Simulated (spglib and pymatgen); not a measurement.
## SrBPd4: a form to analyse

Space group Pnma (No. 62); a = 6.150 Å, b = 5.580 Å, c = 12.020 Å, α = β = γ = 90.00°

```
atom  site  symmetry       x       y       z
----  ----  --------  ------  ------  ------
Sr      4c       .m.  0.1879  0.2500  0.3403
B       4c       .m.  0.0975  0.2500  0.9482
Pd      4c       .m.  0.1129  0.2500  0.7667
Pd      4c       .m.  0.0634  0.7500  0.4406
Pd      8d         1  0.1650  0.5029  0.0855
```

Question: List the spots of the zero-order Laue zone for the beam along [111].

Answer: one of each Friedel pair, out to 0.72 1/Å (kinematic intensities, thin crystal, no double diffraction; above 0.5 % of the strongest):

```csv
hkl,g (1/Å),d (Å),I (%)
1 0 -1,0.183,5.475,0.6
0 1 -1,0.198,5.061,11
2 0 -2,0.365,2.737,2.9
2 -1 -1,0.381,2.628,39
0 2 -2,0.395,2.530,72
1 -2 1,0.402,2.486,100
2 1 -3,0.447,2.235,13
1 2 -3,0.466,2.146,0.7
2 -2 0,0.484,2.066,48
3 -1 -2,0.546,1.833,31
3 0 -3,0.548,1.825,13
3 -2 -1,0.611,1.637,56
3 1 -4,0.617,1.620,2.5
2 -3 1,0.634,1.578,17
1 3 -4,0.653,1.532,32
4 -1 -3,0.719,1.390,8.0
```

Structure: Materials Project mp-1191090, relaxed with DFT. Analysis: spglib and pymatgen, 0.01 Å.
